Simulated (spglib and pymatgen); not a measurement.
**Tb(CuS)3: a form to analyse**

```
Tb(CuS)3
1.0
    3.32945     1.92226     6.36808
   -3.32945     1.92226     6.36808
    0.00000    -3.84451     6.36808
Tb Cu S
2 6 6
Direct
  0.83346   0.83346   0.83346
  0.16654   0.16654   0.16654
  0.96350   0.62378   0.28231
  0.03650   0.37622   0.71769
  0.62378   0.28231   0.96350
  0.37622   0.71769   0.03650
  0.28231   0.96350   0.62378
  0.71769   0.03650   0.37622
  0.74652   0.41643   0.08324
  0.25348   0.58357   0.91676
  0.41643   0.08324   0.74652
  0.58357   0.91676   0.25348
  0.08324   0.74652   0.41643
  0.91676   0.25348   0.58357
```

**Question.** Give the reciprocal lattice vectors (with 2π) and the volume of the Brillouin zone.

**Answer.** rows in 1/Å:
```
 0.9436   0.5448   0.3289
-0.9436   0.5448   0.3289
 0.0000  -1.0896   0.3289
```

Zone volume 1.014 Å⁻³.

**Question.** Reduce the Γ-centred 8×8×8 Monkhorst–Pack mesh by symmetry and time reversal: how many points are left?

**Answer.** 90 of 512.

Structure: Materials Project mp-1217848, relaxed with DFT. By spglib and pymatgen, symprec 0.01 Å.
